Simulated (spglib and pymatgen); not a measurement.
```cif
data_H2Ca4Na2O18Si6
_chemical_formula_sum 'Na2 Ca4 Si6 H2 O18'
_space_group_name_H-M_alt 'P-1'
_space_group_IT_number 2
_space_group_name_Hall '-P 1'
_cell_length_a 7.09032
_cell_length_b 7.11624
_cell_length_c 8.08562
_cell_angle_alpha 95.220
_cell_angle_beta 102.411
_cell_angle_gamma 90.449
loop_
_atom_site_label
_atom_site_type_symbol
_atom_site_symmetry_multiplicity
_atom_site_Wyckoff_symbol
_atom_site_fract_x
_atom_site_fract_y
_atom_site_fract_z
_atom_site_occupancy
Na1 Na 2 i 0.25450 0.34020 0.55130 1
Ca1 Ca 2 i 0.40550 0.85790 0.14620 1
Ca2 Ca 2 i 0.08360 0.14290 0.84620 1
Si1 Si 2 i 0.73460 0.14420 0.44950 1
Si2 Si 2 i 0.04870 0.65570 0.78630 1
Si3 Si 2 i 0.40000 0.33590 0.21790 1
H1 H 2 i 0.63820 0.53080 0.16640 1
O1 O 2 i 0.09070 0.72790 0.60540 1
O2 O 2 i 0.53290 0.27090 0.39830 1
O3 O 2 i 0.18940 0.38480 0.26290 1
O4 O 2 i 0.89500 0.17700 0.05890 1
O5 O 2 i 0.38650 0.17320 0.06230 1
O6 O 2 i 0.15650 0.45850 0.81940 1
O7 O 2 i 0.21330 0.87160 0.34800 1
O8 O 2 i 0.29660 0.05500 0.67020 1
O9 O 2 i 0.49430 0.53970 0.18650 1
```

Task: Compute the powder pattern for Co Kα radiation (λ = 1.79026 Å).

Result: Simulated powder pattern, Co Kα, λ = 1.79026 Å (kinematic, ideal powder, no thermal factors, no anomalous dispersion; the 30 strongest lines at most, above 1 %, up to 2θ = 90°):

| 2θ (°) | d (Å) | I/Imax (%) | hkl |
|---|---|---|---|
| 18.63 | 5.530 | 8.9 | (0 -1 1) |
| 26.33 | 3.931 | 20 | (002) |
| 29.28 | 3.542 | 20 | (020) |
| 30.06 | 3.452 | 10.0 | (1 1 -2) |
| 30.99 | 3.351 | 43 | (0 -2 1) |
| 31.42 | 3.306 | 33 | (012) |
| 32.60 | 3.190 | 28 | (1 -2 0) |
| 33.34 | 3.120 | 57 | (021) |
| 33.37 | 3.118 | 17 | (120) |
| 33.60 | 3.097 | 20 | (1 2 -1) |
| 35.44 | 2.941 | 100 | (201)+(1 -2 1) |
| 35.56 | 2.931 | 93 | (-2 0 2) |
| 37.78 | 2.765 | 21 | (0 -2 2) |
| 37.93 | 2.755 | 10.0 | (2 1 -2) |
| 39.95 | 2.620 | 24 | (003) |
| 42.74 | 2.457 | 15 | (-2 2 1) |
| 43.02 | 2.441 | 13 | (220) |
| 44.65 | 2.357 | 8.3 | (202) |
| 45.33 | 2.323 | 28 | (0 -3 1) |
| 47.81 | 2.209 | 7.9 | (0 -2 3) |
| 48.32 | 2.187 | 14 | (212) |
| 48.34 | 2.186 | 16 | (-2 1 3) |
| 58.06 | 1.845 | 8.0 | (3 -2 1) |
| 60.66 | 1.773 | 31 | (-4 0 1) |
| 60.72 | 1.771 | 11 | (040) |
| 62.05 | 1.737 | 15 | (2 -2 3) |
| 62.49 | 1.726 | 15 | (2 2 -4) |
| 73.00 | 1.505 | 12 | (015) |
| 74.12 | 1.485 | 14 | (-2 4 2) |
| 74.50 | 1.479 | 12 | (241) |

The structure is the DFT-relaxed one (GGA, GGA+U or r2SCAN) of Materials Project entry mp-23792. Analysis: spglib and pymatgen, 0.01 Å.
